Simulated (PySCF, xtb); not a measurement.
C4H5ClSi, SMILES C=CC#C[SiH2]Cl.

GFN2-xTB (xtb) at its own geometry gives an orbital gap of 3.80 eV and a dipole moment of 2.00 D.

The structure is a stationary point at r2SCAN-D4/def2-SVP. A frequency run showed that this geometry is not a minimum. The structure was generated by enumeration, and PubChem lists no compound with its InChIKey, so it may never have been made.

### Question
What does ωB97X/def2-TZVP in PySCF give? (The exact figures need the calculation; the answer reports its results.)

### Answer
gap 10.04 eV (levels -9.60 and 0.45 eV), dipole 2.36 D.
